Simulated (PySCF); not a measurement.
Gas-phase reaction: 3 CH2CF2 ⇌ 2 CF3 + C4H6 (butadiene)

Computed with PySCF (xtb for GFN2) and rigid-rotor harmonic-oscillator thermochemistry at 1 bar. † marks an energy on the PBE0/def2-TZVP geometry and frequencies; other levels use their own. 6-31G* has spherical d functions here. Open shells (unrestricted): CF3 (multiplicity 2); the rest are closed-shell singlets. GFN2 has no spin-polarisation term. B3LYP is the form with VWN-RPA correlation. The harmonic model lacks anharmonicity and excited electronic states, which grow with temperature; levels with a mode under 35 cm⁻¹ are left out. Internal rotation in C4H6 (butadiene) is treated as a harmonic vibration of one conformer, which makes the entropy rough.

```tsv
level	ΔE electronic, kJ	ΔH°(298 K), kJ	ΔS°(298 K), J/K	ΔG°(600 K), kJ
B3LYP/6-31G*	216	215	11	208
BLYP/def2-TZVP†	227	226	12	219
GFN2-xTB	374	373	12	366
PBE0/def2-SVP†	210	209	12	203
r2SCAN/def2-TZVP†	199	198	12	191
LDA/def2-TZVP†	266	264	12	258
ωB97X-V/def2-TZVP†	225	224	12	218
```
ΔH° is lowest at r2SCAN/def2-TZVP† and highest at GFN2-xTB. No reference value is set beside these.
